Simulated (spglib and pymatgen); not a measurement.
```
CELL_PARAMETERS angstrom
      3.96300     0.00000     0.00000
      0.00000     3.96300     0.00000
      0.00000     0.00000     3.96300
ATOMIC_POSITIONS crystal
  Sr 0.50000 0.50000 0.50000
  Hg 0.00000 0.00000 0.00000
```

Give the reciprocal lattice vectors (with 2π) and the volume of the Brillouin zone.

rows in 1/Å:
```
1.5855  0.0000  0.0000
0.0000  1.5855  0.0000
0.0000  0.0000  1.5855
```

Zone volume 3.985 Å⁻³.

How many irreducible k-points remain of a Γ-centred 12×12×12 mesh, with time reversal?

84 of 1728.

Coordinates from mp-542 of the Materials Project (computed, not measured). (spglib and pymatgen; tolerance 0.01 Å.)
